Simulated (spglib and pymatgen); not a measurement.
A powder of ScSiRu is hexagonal.

Simulated powder pattern, Cu Kα, λ = 1.54184 Å (kinematic, ideal powder, no thermal factors, no anomalous dispersion; the 18 strongest lines at most, above 1 %, up to 2θ = 90°):

```json
[
 {"2θ (°)": "14.82", "I/Imax (%)": "28"},
 {"2θ (°)": "25.81", "I/Imax (%)": "27"},
 {"2θ (°)": "26.54", "I/Imax (%)": "19"},
 {"2θ (°)": "30.53", "I/Imax (%)": "9.8"},
 {"2θ (°)": "37.36", "I/Imax (%)": "100"},
 {"2θ (°)": "39.90", "I/Imax (%)": "73"},
 {"2θ (°)": "40.39", "I/Imax (%)": "47"},
 {"2θ (°)": "45.52", "I/Imax (%)": "21"},
 {"2θ (°)": "48.56", "I/Imax (%)": "44"},
 {"2θ (°)": "54.66", "I/Imax (%)": "16"},
 {"2θ (°)": "62.10", "I/Imax (%)": "9.4"},
 {"2θ (°)": "62.46", "I/Imax (%)": "8.3"},
 {"2θ (°)": "68.40", "I/Imax (%)": "7.6"},
 {"2θ (°)": "68.74", "I/Imax (%)": "13"},
 {"2θ (°)": "69.77", "I/Imax (%)": "26"},
 {"2θ (°)": "73.79", "I/Imax (%)": "9.4"},
 {"2θ (°)": "74.76", "I/Imax (%)": "26"},
 {"2θ (°)": "87.34", "I/Imax (%)": "7.5"}
]
```

Q: Assign Miller indices and find the cell.

A: Centring P, a = b = 6.9035 Å, c = 3.3586 Å, α = β = 90.00°, γ = 120.00°. Lines: 14.82° (1 0 -1 0), 25.81° (1 1 -2 0), 26.54° (0001), 30.53° (1 0 -1 1), 37.36° (1 1 -2 1), 39.90° (2 1 -3 0), 40.39° (2 0 -2 1), 45.52° (3 0 -3 0), 48.56° (2 1 -3 1), 54.66° (0002), 62.10° (4 0 -4 0), 62.46° (3 1 -4 1), 68.40° (3 2 -5 0), 68.74° (4 0 -4 1), 69.77° (2 1 -3 2), 73.79° (3 0 -3 2), 74.76° (3 2 -5 1), 87.34° (4 0 -4 2). The structure behind the pattern has space group P-62m (No. 189); the lines alone need not fix it.

Coordinates from mp-1080715 of the Materials Project (computed, not measured). By spglib and pymatgen, symprec 0.01 Å.
